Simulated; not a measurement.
Consider Al vacancy in ScAl (Pm-3m), neutral cell. Computed with PBE, PAW (plane waves to 420 eV).

36-site cell at the relaxed PBE lattice, a 2×2×3 k-point mesh shifted by half a step, smearing 0.10 eV, spin-restricted, no finite-size correction. No zero-point or tunnelling terms. Forms of the defect that were not tried may lie lower.

Barriers: single points on a 3×3×4 k-point mesh shifted by half a step at the bands' geometries.

The step: one Al atom jumps into the vacancy from a nearby Al site; the atom moves 3.43 Å along (-1.02, 0.00, 0.00) of the unit cell; the moving atom starts with neighbours Al at 3.33, Al at 3.36, 3 Al at 3.38; 4 Sc at 2.90, 4 Sc at 2.93 Å and ends with Al at 3.33, Al at 3.36, 3 Al at 3.38; 4 Sc at 2.90, 4 Sc at 2.93 Å.

Task: Give the migration barrier of this step at the level PBE, PAW.

Result: 56.8 kcal/mol, the same both ways. At the saddle the moving atom has neighbours 2 Sc at 2.66, 2 Sc at 2.67 Å. The saddle point's order was not checked, and it lies on a symmetry element of the cell, where a band can be held.
